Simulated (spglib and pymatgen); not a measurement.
Sc$_{2}$Te$_{3}$ in P-1

Space group P-1 (No. 2); a = 7.189 Å, b = 7.190 Å, c = 13.848 Å, α = 94.93°, β = 94.99°, γ = 119.99°

```json
[
 {"atom": "Sc", "site": "1a", "symmetry": "-1", "x": "0.0000", "y": "0.0000", "z": "0.0000"},
 {"atom": "Sc", "site": "2i", "symmetry": "1", "x": "0.3294", "y": "0.6647", "z": "0.0001"},
 {"atom": "Sc", "site": "2i", "symmetry": "1", "x": "0.0825", "y": "0.7495", "z": "0.2464"},
 {"atom": "Sc", "site": "2i", "symmetry": "1", "x": "0.8302", "y": "0.1639", "z": "0.4911"},
 {"atom": "Sc", "site": "1h", "symmetry": "-1", "x": "0.5000", "y": "0.5000", "z": "0.5000"},
 {"atom": "Te", "site": "2i", "symmetry": "1", "x": "0.1311", "y": "0.1210", "z": "0.3760"},
 {"atom": "Te", "site": "2i", "symmetry": "1", "x": "0.2904", "y": "0.2916", "z": "0.8761"},
 {"atom": "Te", "site": "2i", "symmetry": "1", "x": "0.2032", "y": "0.5309", "z": "0.6242"},
 {"atom": "Te", "site": "2i", "symmetry": "1", "x": "0.0415", "y": "0.3758", "z": "0.1257"},
 {"atom": "Te", "site": "2i", "symmetry": "1", "x": "0.5510", "y": "0.2137", "z": "0.6241"},
 {"atom": "Te", "site": "2i", "symmetry": "1", "x": "0.3739", "y": "0.0403", "z": "0.1238"}
]
```

Task: How many optical modes are there at Γ, of which symmetry, and which show in IR and Raman spectra?

Result: Point group -1, 20 atoms in the primitive cell, 60 modes. Γ = 27Ag + 33Au. Acoustic: 3Au. IR active: 30Au. Raman active: 27Ag. Silent: none. (Labels as in phonopy's character tables, standard setting.)

The structure is the DFT-relaxed one (GGA, GGA+U or r2SCAN) of Materials Project entry mp-685069. Analysis: spglib and pymatgen, 0.01 Å.
